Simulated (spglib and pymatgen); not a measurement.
Space group R-3m, hexagonal axes (No. 166); a = 3.276 Å, b = 3.276 Å, c = 40.522 Å, α = 90.00°, β = 90.00°, γ = 120.00°

```csv
atom,site,symmetry,x,y,z
Al,6c,3m,0.0000,0.0000,0.3084
Al,6c,3m,0.0000,0.0000,0.0876
Al,6c,3m,0.0000,0.0000,0.1891
C,3a,-3m,0.0000,0.0000,0.0000
C,6c,3m,0.0000,0.0000,0.1346
N,6c,3m,0.0000,0.0000,0.2639
```

Question: How many optical modes are there at Γ, of which symmetry, and which show in IR and Raman spectra?

Answer: Point group -3m, 11 atoms in the primitive cell, 33 modes. Γ = 5A1g + 5Eg + 6A2u + 6Eu. Acoustic: A2u + Eu. IR active: 5A2u + 5Eu. Raman active: 5A1g + 5Eg. Silent: none. (Labels as in phonopy's character tables, standard setting.)

Coordinates from mp-5798 of the Materials Project (computed, not measured). (spglib and pymatgen; tolerance 0.01 Å.)
